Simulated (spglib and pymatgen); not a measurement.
## CrNiAs in P-62m

Space group P-62m (No. 189); a = 6.205 Å, b = 6.205 Å, c = 3.644 Å, α = 90.00°, β = 90.00°, γ = 120.00°

```tsv
atom	site	symmetry	x	y	z
Cr	3g	m2m	0.4069	0.4069	0.5000
Ni	3f	m2m	0.0000	0.2536	0.0000
As	2c	-6..	0.3333	0.6667	0.0000
As	1b	-62m	0.0000	0.0000	0.5000
```

Problem. Describe the stacking of atomic layers parallel to (100) and the surface mesh of an ideal cut.

Solution. Surface mesh 3.644 Å × 6.205 Å, angle 90.0°, area 22.61 Å². The stacking repeats (up to a lateral shift) every 5.374 Å. Layers (atoms within 0.1 Å grouped), per mesh:

```json
[
 {"layer": "1", "height (Å)": "0.00", "atoms": "Ni", "gap to next (Å)": "0.43"},
 {"layer": "2", "height (Å)": "0.43", "atoms": "As", "gap to next (Å)": "0.40"},
 {"layer": "3", "height (Å)": "0.82", "atoms": "Cr", "gap to next (Å)": "1.00"},
 {"layer": "4", "height (Å)": "1.82", "atoms": "Cr", "gap to next (Å)": "0.40"},
 {"layer": "5", "height (Å)": "2.22", "atoms": "As", "gap to next (Å)": "0.43"},
 {"layer": "6", "height (Å)": "2.65", "atoms": "Ni", "gap to next (Å)": "1.36"},
 {"layer": "7", "height (Å)": "4.01", "atoms": "As Cr Ni", "gap to next (Å)": "1.36"}
]
```

Coordinates from mp-4989 of the Materials Project (computed, not measured). Worked out with spglib and pymatgen to 0.01 Å.
